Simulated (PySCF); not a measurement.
In(OH)2(NH2) (H4InNO2), SMILES [NH2][In]([OH])[OH].

Geometry: B3LYP-D3(BJ)/def2-SVP. The def2 effective core potentials stand for the cores of In; spin–orbit coupling is left out. The values are those of a single conformer.

Method: PySCF 2.14.0 with C-PCM-M06-2X/def2-SVP.

The values are the electrostatic part of the solvation free energy, E(continuum) − E(gas) at the gas-phase geometry, in a cavity of scaled van der Waals radii (PySCF's table); cavitation and dispersion terms are not included. A continuum can't describe solvent molecules that bind to the metal. In vacuum the orbital gap is 8.26 eV. The dipole moment in vacuum is 2.51 D.

**Question.** Estimate the values in water (ε = 78.36), n-hexane (ε = 1.88), benzene (ε = 2.27). (The exact figures need the calculation; the answer reports its results.)

**Answer.** 
```tsv
solvent	ε	ΔG(elec) (kcal/mol)	dipole (D)	gap (eV)
water	78.36	-14.4	3.07	8.39
n-hexane	1.88	-6.5	2.75	8.33
benzene	2.27	-7.8	2.80	8.34
```
